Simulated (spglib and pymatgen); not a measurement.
Space group Cmcm (No. 63); a = 9.979 Å, b = 9.798 Å, c = 9.917 Å, α = 90.00°, β = 90.00°, γ = 90.00°

```tsv
atom	site	symmetry	x	y	z
Ag	8g	..m	0.2110	0.2361	0.2500
Ag	8f	m..	0.0000	0.2574	0.0207
Ag	8e	2..	0.2918	0.0000	0.0000
S	8d	-1	0.2500	0.2500	0.0000
Br	4c	m2m	0.0000	0.0328	0.2500
Br	4c	m2m	0.0000	0.5041	0.2500
```

Problem. List the strongest reflections for Cu Kα radiation (λ = 1.54184 Å).

Solution. Simulated powder pattern, Cu Kα, λ = 1.54184 Å (kinematic, ideal powder, no thermal factors, no anomalous dispersion; the 30 strongest lines at most, above 1 %, up to 2θ = 90°):

```json
[
 {"2θ (°)": "12.66", "d (Å)": "6.991", "I/Imax (%)": "3.8", "hkl": "(110)"},
 {"2θ (°)": "15.51", "d (Å)": "5.714", "I/Imax (%)": "11", "hkl": "(111)"},
 {"2θ (°)": "17.89", "d (Å)": "4.959", "I/Imax (%)": "3.1", "hkl": "(002)"},
 {"2θ (°)": "18.11", "d (Å)": "4.899", "I/Imax (%)": "3.6", "hkl": "(020)"},
 {"2θ (°)": "21.98", "d (Å)": "4.045", "I/Imax (%)": "2.6", "hkl": "(112)"},
 {"2θ (°)": "29.76", "d (Å)": "3.002", "I/Imax (%)": "2.7", "hkl": "(311)"},
 {"2θ (°)": "31.31", "d (Å)": "2.857", "I/Imax (%)": "100", "hkl": "(222)"},
 {"2θ (°)": "33.71", "d (Å)": "2.659", "I/Imax (%)": "4.5", "hkl": "(312)"},
 {"2θ (°)": "36.00", "d (Å)": "2.495", "I/Imax (%)": "17", "hkl": "(400)"},
 {"2θ (°)": "36.23", "d (Å)": "2.479", "I/Imax (%)": "26", "hkl": "(004)"},
 {"2θ (°)": "36.69", "d (Å)": "2.449", "I/Imax (%)": "25", "hkl": "(040)"},
 {"2θ (°)": "38.64", "d (Å)": "2.330", "I/Imax (%)": "2.7", "hkl": "(330)"},
 {"2θ (°)": "39.52", "d (Å)": "2.280", "I/Imax (%)": "5.3", "hkl": "(313)"},
 {"2θ (°)": "39.73", "d (Å)": "2.269", "I/Imax (%)": "2.7", "hkl": "(331)"},
 {"2θ (°)": "44.67", "d (Å)": "2.029", "I/Imax (%)": "3.1", "hkl": "(422)"},
 {"2θ (°)": "47.38", "d (Å)": "1.919", "I/Imax (%)": "4.1", "hkl": "(511)"},
 {"2θ (°)": "47.75", "d (Å)": "1.905", "I/Imax (%)": "4.5", "hkl": "(333)"},
 {"2θ (°)": "50.14", "d (Å)": "1.819", "I/Imax (%)": "3.1", "hkl": "(512)"},
 {"2θ (°)": "52.00", "d (Å)": "1.759", "I/Imax (%)": "10", "hkl": "(404)"},
 {"2θ (°)": "52.35", "d (Å)": "1.748", "I/Imax (%)": "9.8", "hkl": "(440)"},
 {"2θ (°)": "52.52", "d (Å)": "1.742", "I/Imax (%)": "16", "hkl": "(044)"},
 {"2θ (°)": "61.81", "d (Å)": "1.501", "I/Imax (%)": "3.0", "hkl": "(622)"},
 {"2θ (°)": "62.12", "d (Å)": "1.494", "I/Imax (%)": "11", "hkl": "(226)"},
 {"2θ (°)": "62.73", "d (Å)": "1.481", "I/Imax (%)": "10", "hkl": "(262)"},
 {"2θ (°)": "65.32", "d (Å)": "1.429", "I/Imax (%)": "8.9", "hkl": "(444)"},
 {"2θ (°)": "67.23", "d (Å)": "1.393", "I/Imax (%)": "2.7", "hkl": "(515)"},
 {"2θ (°)": "73.26", "d (Å)": "1.292", "I/Imax (%)": "3.0", "hkl": "(317)+(535)"},
 {"2θ (°)": "82.06", "d (Å)": "1.174", "I/Imax (%)": "4.9", "hkl": "(822)"},
 {"2θ (°)": "85.91", "d (Å)": "1.131", "I/Imax (%)": "3.5", "hkl": "(266)"},
 {"2θ (°)": "88.37", "d (Å)": "1.106", "I/Imax (%)": "2.9", "hkl": "(048)"}
]
```

The structure is the DFT-relaxed one (GGA, GGA+U or r2SCAN) of Materials Project entry mp-1105645. Worked out with spglib and pymatgen to 0.01 Å.
